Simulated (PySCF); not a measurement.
Gas-phase reaction: CH₂NH + 3 HCN = 2 N₂H₂ + C₄H₂

Computed with PySCF and rigid-rotor harmonic-oscillator thermochemistry at 1 bar. † marks an energy on the PBE0/def2-TZVP geometry and frequencies; other levels use their own. MP2 freezes the core. 6-31G* has spherical d functions here. All species are closed-shell singlets. B3LYP is the form with VWN-RPA correlation. CH₂NH: computed as isolated molecules; such fragments, hydroxides, amides, oligomers or adducts are transient or little studied in the gas. MP2 isn't extrapolated to the basis-set limit; its ΔH°(298 K) is 424.2 kJ in def2-SVP and 409.6 kJ in def2-TZVPP. The harmonic model lacks anharmonicity and excited electronic states, which grow with temperature; levels with a mode under 35 cm⁻¹ are left out.

ΔH° and ΔS° at 298 K: B3LYP/6-31G* 373 kJ, -151 J/K; HF/6-31G* 454 kJ, -153 J/K; MP2/def2-TZVPP† 410 kJ, -148 J/K.

Q: With the heat capacities included, give log10 K (1 bar) at 600, 800, 1000, 1200, 2000 K from B3LYP/6-31G*, HF/6-31G*, MP2/def2-TZVPP†.

A: 
| T (K) | B3LYP/6-31G* | HF/6-31G* | MP2/def2-TZVPP† |
|---|---|---|---|
| 600 | -40.4 | -47.5 | -43.4 |
| 800 | -32.3 | -37.7 | -34.5 |
| 1000 | -27.4 | -31.8 | -29.1 |
| 1200 | -24.1 | -27.8 | -25.6 |
| 2000 | -17.6 | -19.9 | -18.3 |
